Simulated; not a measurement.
Output of an unnamed-code run (abridged):

```
WARN dft: RAYON_NUM_THREADS=1 ignored (pool sized by the plan → 1); use --threads N
Pseudopotentials: kind: paw
Pseudopotential: Hf, paw, valence charge 26
Pseudopotential: C, paw, valence charge 4
Crystal: 2 atoms, lattice volume = 25.351 Å³
Basis set: ecut = 420 eV, 531 PW (Γ)
Bands: 19, of which v1, the nominal top of the filled ones, is band 15 counted from 1 (14 counted from 0)
Symmetry: 8 space group operations
Space group: I4mm (ITA 107), of the structure as read, at distance tolerance 2.9e-5 Å
k-points: 163 of 1728 (time reversal used)
PAW frozen core: Hf, regenerated for the run's functional, and the local potential with it
PAW frozen core: C, regenerated for the run's functional, and the local potential with it
Initial density: superposition of atomic densities (chi_scale 0.1, normalization cell, long waves kept (reshape's long-wave potential 0.00 eV rms))
Initial wavefunctions: pseudopotential atomic-orbital guess
Eigensolver: davidson
Functional: x = slater, c = lda
SCF iter   1: F=—  HF=-15723.054089 eV  |F-HF|=—  |Δ(HF+E_count)|=         —  Δρ=8.63e-2  dr2=2.63e0  ethr=3.10e-3  ⟨swp⟩=5.3  Hψ=13860  notcnv=0
all-band conjugate gradients solve this SCF's bands
preconditioner: auto → Kerker (q_TF=auto, 2.806 Å⁻¹)
SCF iter   2: F=—  HF=-15722.507201 eV  |F-HF|=—  |Δ(HF+E_count)|=   5.47e-1  Δρ=3.13e-2  dr2=2.43e-1  ethr=3.10e-3  ⟨swp⟩=2.2  Hψ=5436  notcnv=0  defer=4
SCF iter   3: F=—  HF=-15722.452662 eV  |F-HF|=—  |Δ(HF+E_count)|=   5.45e-2  Δρ=1.40e-2  dr2=3.18e-2  ethr=8.11e-4  ⟨swp⟩=2.2  Hψ=6495  notcnv=0  defer=3
SCF iter   4: F=—  HF=-15722.444860 eV  |F-HF|=—  |Δ(HF+E_count)|=   7.80e-3  Δρ=7.61e-3  dr2=7.30e-3  ethr=1.06e-4  ⟨swp⟩=2.1  Hψ=6256  notcnv=0
SCF iter   5: F=—  HF=-15722.444069 eV  |F-HF|=—  |Δ(HF+E_count)|=   7.91e-4  Δρ=1.56e-3  dr2=3.18e-4  ethr=2.43e-5  ⟨swp⟩=2.1  Hψ=4583  notcnv=0
SCF iter   6: F=—  HF=-15722.443977 eV  |F-HF|=—  |Δ(HF+E_count)|=   9.20e-5  Δρ=2.68e-4  dr2=1.87e-5  ethr=1.06e-6  ⟨swp⟩=2.6  Hψ=5646  notcnv=0
SCF iter   7: F=—  HF=-15722.443983 eV  |F-HF|=—  |Δ(HF+E_count)|=   6.24e-6  Δρ=7.51e-5  dr2=1.16e-6  ethr=6.22e-8  ⟨swp⟩=2.2  Hψ=5680  notcnv=0
SCF iter   8: F=-15722.443983 eV  HF=-15722.443983 eV  |F-HF|=5.72e-9  |Δ(HF+E_count)|=   5.11e-7  Δρ=1.37e-5  dr2=2.68e-8  ethr=3.33e-10  ⟨swp⟩=5.9  Hψ=18939  notcnv=0
SCF 1 converged in 8 iterations: F = -15722.443983 eV  dr2 = 2.68e-8
SCF converged after 8 iterations
Free energy (F): -15722.443983 eV
Harris-Foulkes:  -15722.443983 eV  (|F-HF|=5.72e-9)
Internal energy: -15722.434610 eV  (E = F + TS)
E sigma→0 (E₀):  -15722.439296 eV
Entropy (-TS):   -0.009373 eV (-4.686 meV/atom)
Fermi energy:    18.068850 eV
--- Per-component energies (eV) ---
  E_band       = 49.070174
  E_kinetic    = 492.643085
  E_local      = -6266.217243  (includes V_loc(G=0)·N_el)
  E_nonlocal   = 98.918240
  E_hartree    = 3056.854562
  E_xc         = -311.376967
  E_vxc        = -313.182930  (∫ρ·V_xc dr)
  E_paw        = -7547.544700  (= ΣΔE_a)
  E_vpaw       = -76.793058  (= ΣTr[D̂ρ^β])
  E_aug_tail   = 0.000130  (compensation charges beyond the density's cutoff)
  E_ewald      = -5248.231637
  E_core_change = 2.519920  (= ΣΔE_core)
  E_smearing   = -0.009373  (= −TS)
  E_closure    = 0.000000  (closes the sum)
  Σ components = -15722.443983   (vs F -15722.443983, Δ=0.00e0)
--- Forces (eV/Å), atoms counted from 1 ---
  atom   1  Hf     0.00000000     0.00000000    -0.33958357
  atom   2  C      0.00000000     0.00000000     0.33957011
  max |Σ_I F_I| component: 1.35e-5 eV/Å
--- Stress (GPa, compression-positive) ---
      -13.661982       0.000000       0.000000
        0.000000     -13.661982       0.000000
        0.000000       0.000000     -12.967441
  P = ⅓ Tr σ = -13.4305 GPa (-134.305 kbar)
  The stress holds the Pulay correction. Without it, at fixed plane waves, as pw.x and ABINIT print it: P = -13.6250 GPa
--- Band table (eV; the first three rows and the last of 163) ---
  k-point 0: bands = ["-43.1088", "-11.5397", "-11.5397", "-11.5390", "5.9054", "6.8971", "6.9087", "6.9087", "6.9108", "6.9857", "6.9857", "6.9858", "18.9010", "18.9010", "19.0491", "19.3302", "19.5559", "19.5559", "21.3264"]
  k-point 1: bands = ["-43.1062", "-11.5866", "-11.5443", "-11.5438", "6.0725", "6.8996", "6.9115", "6.9127", "6.9176", "6.9820", "6.9820", "6.9859", "17.8978", "18.2619", "18.3564", "19.6386", "19.7075", "20.0698", "22.1652"]
  k-point 2: bands = ["-43.0991", "-11.7129", "-11.5568", "-11.5563", "6.5156", "6.9066", "6.9228", "6.9234", "6.9688", "6.9722", "6.9723", "6.9863", "16.5079", "17.2253", "17.2633", "20.1710", "20.1997", "20.5419", "23.7319"]
  k-point 162: bands = ["-43.0568", "-12.1207", "-11.7674", "-11.7674", "6.9313", "6.9313", "6.9318", "6.9539", "6.9634", "6.9640", "6.9640", "7.8290", "15.4988", "16.2374", "18.0055", "18.0055", "23.2203", "24.5766", "24.5766"]
```

The structure:

```xyz
2
Lattice="0.0000 2.3316 2.3316 2.3316 0.0000 2.3316 2.3316 2.3316 0.0000" Properties=species:S:1:pos:R:3 pbc="T T T"
Hf     0.0000     0.0000     0.0500
C      2.3316     2.3316     2.3316
```

Problem. Write an input that gives this output.

Solution. Other spellings and defaults could give the same log, and not every line can be read from it. The input that was run (DFT, LDA (PW92), plane waves, PAW files made with PBE):

Input for the unnamed code:
```yaml
# HfC
crystal:
  lattice:
    - [0.000000, 2.331600, 2.331600]
    - [2.331600, 0.000000, 2.331600]
    - [2.331600, 2.331600, 0.000000]
  atoms:
    - { symbol: Hf, position: [0.010722, 0.010722, -0.010722] }
    - { symbol: C, position: [0.500000, 0.500000, 0.500000] }
basis:
  ecutwfc: 420.0 eV
kpoints:
  mp_grid: { grid: [12, 12, 12] }
hamiltonian:
  xc: lda
  pseudopotentials: { paw: { folder: ./paw }, kind: paw }
scf:
  occupations: { method: fermi_dirac, width: 0.1 eV }
output:
  forces: true
  eigenvalues: true
  stress: true
```

The starting cell has typed, rounded lattice constants, without a prior relaxation at this level. Its lattice was rescaled by up to half a per cent. One atom was moved a little off its site on purpose. Spin-orbit coupling is off. With a pressure of about -13 GPa the cell is away from its equilibrium volume at this level. The unnamed code's pressure includes its estimate of the finite-basis (Pulay) stress.

The unnamed code is an electronic-structure program.
